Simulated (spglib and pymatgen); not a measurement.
## Y5(Ge5Rh2)2 in P4/mbm

Space group P4/mbm (No. 127); a = b = 12.995 Å, c = 4.290 Å, α = β = γ = 90.00°

| atom | site | symmetry | x | y | z |
|---|---|---|---|---|---|
| Y | 2a | 4/m.. | 0.0000 | 0.0000 | 0.0000 |
| Y | 4h | m.2m | 0.1749 | 0.3251 | 0.5000 |
| Y | 4h | m.2m | 0.3874 | 0.1126 | 0.5000 |
| Ge | 4g | m.2m | 0.0672 | 0.4328 | 0.0000 |
| Ge | 8i | m.. | 0.2008 | 0.1616 | 0.0000 |
| Ge | 8j | m.. | 0.0028 | 0.1586 | 0.5000 |
| Rh | 8i | m.. | 0.0212 | 0.2447 | 0.0000 |

Q: Decompose the zone-centre vibrations into irreducible representations and say which are IR or Raman active.

A: Point group 4/mmm, 38 atoms in the primitive cell, 114 modes. Γ = 9A1g + 9A2g + 9B1g + 9B2g + 9Eg + 4A1u + 7A2u + 6B1u + 3B2u + 20Eu. Acoustic: A2u + Eu. IR active: 6A2u + 19Eu. Raman active: 9A1g + 9B1g + 9B2g + 9Eg. Silent: 9A2g + 4A1u + 6B1u + 3B2u. (Labels as in phonopy's character tables, standard setting.)

The structure is the DFT-relaxed one (GGA, GGA+U or r2SCAN) of Materials Project entry mp-1198948. Worked out with spglib and pymatgen to 0.01 Å.
